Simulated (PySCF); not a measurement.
Gas-phase reaction: 3 H₂O₂ + 3 Cl₂ = 2 O₃ + 6 HCl

Method: PySCF energies plus ideal-gas RRHO corrections (1 bar). 'Table' is the NASA 1993 thermochemical table (part measured, part estimated). After a fit of one offset per element over all species, the range-separated, M06-2X, PBE0/def2-QZVP and CCSD(T)/def2-TZVPP enthalpies, where run, lie to one side of the table for O₃ (+19 kJ/mol): a fault of the table's entry, another state or a shared error of the levels is possible; this was not checked at source. S°(298 K) at PBE0/def2-TZVP differs from the NASA 1993 table for H₂O₂ (-8 J/mol/K); whether the harmonic model or the table's entry is off was not settled. † marks an energy on the PBE0/def2-TZVP geometry and frequencies; other levels use their own. CCSD(T) freezes the core. 6-31G* has spherical d functions here. All species are closed-shell singlets. B3LYP is the form with VWN-RPA correlation. No R ln 2 is added for the mirror-image form of H₂O₂. CCSD(T) isn't extrapolated to the basis-set limit; its ΔH°(298 K) is 34.0 kJ in def2-SVP and 118.4 kJ in def2-TZVPP. The harmonic model lacks anharmonicity and excited electronic states, which grow with temperature; levels with a mode under 35 cm⁻¹ are left out. Strong static correlation: O₃. Internal rotation in H₂O₂ is treated as a harmonic vibration of one conformer, which makes the entropy rough. Warning, large T1 diagnostic: O₃ (CCSD(T)/def2-SVP†).

log10 K (1 bar standard state):

| T (K) | table | B3LYP/6-31G* | BLYP/def2-TZVP† | CCSD(T)/def2-SVP† |
|---|---|---|---|---|
| 800 | 3.1 | 6.1 | 8.3 | 10.9 |
| 1600 | 7.8 | 9.6 | 10.8 | 12.1 |
| 1800 | 8.3 | 9.9 | 11.0 | 12.2 |
| 2000 | 8.8 | 10.2 | 11.2 | 12.3 |
| 2500 | 9.6 | 10.7 | 11.6 | 12.4 |
Ten kJ in ΔG° is worth 0.65 decades in K at 800 K and 0.21 at 2500 K.
